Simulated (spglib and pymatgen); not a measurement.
TaZn2 in P6₃/mmc

Space group P6₃/mmc (No. 194); a = 5.000 Å, b = 5.000 Å, c = 16.189 Å, α = 90.00°, β = 90.00°, γ = 120.00°

| atom | site | symmetry | x | y | z |
|---|---|---|---|---|---|
| Ta | 4e | 3m. | 0.0000 | 0.0000 | 0.0913 |
| Ta | 4f | 3m. | 0.6667 | 0.3333 | 0.1564 |
| Zn | 6h | mm2 | 0.1608 | 0.3216 | 0.2500 |
| Zn | 6g | .2/m. | 0.5000 | 0.5000 | 0.5000 |
| Zn | 4f | 3m. | 0.3333 | 0.6667 | 0.1267 |

Q: List all atoms of the conventional cell.

A: 24 atoms, in fractional coordinates:

```json
[
 {"atom": "Ta", "x": "0.0000", "y": "0.0000", "z": "0.0913"},
 {"atom": "Ta", "x": "0.0000", "y": "0.0000", "z": "0.4087"},
 {"atom": "Ta", "x": "0.0000", "y": "0.0000", "z": "0.5913"},
 {"atom": "Ta", "x": "0.0000", "y": "0.0000", "z": "0.9087"},
 {"atom": "Ta", "x": "0.3333", "y": "0.6667", "z": "0.6564"},
 {"atom": "Ta", "x": "0.3333", "y": "0.6667", "z": "0.8436"},
 {"atom": "Ta", "x": "0.6667", "y": "0.3333", "z": "0.1564"},
 {"atom": "Ta", "x": "0.6667", "y": "0.3333", "z": "0.3436"},
 {"atom": "Zn", "x": "0.1608", "y": "0.3216", "z": "0.2500"},
 {"atom": "Zn", "x": "0.1608", "y": "0.8392", "z": "0.2500"},
 {"atom": "Zn", "x": "0.3216", "y": "0.1608", "z": "0.7500"},
 {"atom": "Zn", "x": "0.6784", "y": "0.8392", "z": "0.2500"},
 {"atom": "Zn", "x": "0.8392", "y": "0.1608", "z": "0.7500"},
 {"atom": "Zn", "x": "0.8392", "y": "0.6784", "z": "0.7500"},
 {"atom": "Zn", "x": "0.0000", "y": "0.5000", "z": "0.0000"},
 {"atom": "Zn", "x": "0.0000", "y": "0.5000", "z": "0.5000"},
 {"atom": "Zn", "x": "0.5000", "y": "0.0000", "z": "0.0000"},
 {"atom": "Zn", "x": "0.5000", "y": "0.0000", "z": "0.5000"},
 {"atom": "Zn", "x": "0.5000", "y": "0.5000", "z": "0.0000"},
 {"atom": "Zn", "x": "0.5000", "y": "0.5000", "z": "0.5000"},
 {"atom": "Zn", "x": "0.3333", "y": "0.6667", "z": "0.1267"},
 {"atom": "Zn", "x": "0.3333", "y": "0.6667", "z": "0.3733"},
 {"atom": "Zn", "x": "0.6667", "y": "0.3333", "z": "0.6267"},
 {"atom": "Zn", "x": "0.6667", "y": "0.3333", "z": "0.8733"}
]
```

Structure: Materials Project mp-862679, relaxed with DFT. (spglib and pymatgen; tolerance 0.01 Å.)
